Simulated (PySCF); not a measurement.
Gas-phase reaction: O + 2 H ⇌ H2O

Method: PySCF energies (xtb for GFN2) plus ideal-gas RRHO corrections (1 bar). 'Table' is the NASA 1993 thermochemical table (part measured, part estimated). † marks an energy on the PBE0/def2-TZVP geometry and frequencies; other levels use their own. MP2 and CCSD(T) freeze the core. Open shells (unrestricted): O (multiplicity 3), H (multiplicity 2); the rest are closed-shell singlets. GFN2 has no spin-polarisation term. Spin-orbit splitting is ignored; it lowers the true energy and changes the entropy of O. B3LYP is the form with VWN-RPA correlation. For this reaction the table lies outside the span of B3LYP, CCSD(T), M06-2X, MP2, PBE0, r2SCAN, ωB97M-V, ωB97X-V in their largest bases here; which side is off was not settled. MP2 isn't extrapolated to the basis-set limit. CCSD(T) isn't extrapolated to the basis-set limit.

```
level                ΔH°(298 K), kJ
-------------------  --------------
table                        -927.0
B3LYP/def2-TZVP†                ___
BLYP/def2-TZVP†              -910.3
CCSD(T)/def2-TZVPP†          -899.1
GFN2-xTB                        ___
HF/def2-TZVP†                   ___
MP2/def2-SVP†                   ___
r2SCAN/def2-TZVP†            -900.6
LDA/def2-TZVP†              -1051.7
```

### Question
What belongs in the gaps?

### Answer

- B3LYP/def2-TZVP†, ΔH°(298 K), kJ: -903.6
- GFN2-xTB, ΔH°(298 K), kJ: -1310.5
- HF/def2-TZVP†, ΔH°(298 K), kJ: -592.0
- MP2/def2-SVP†, ΔH°(298 K), kJ: -850.5
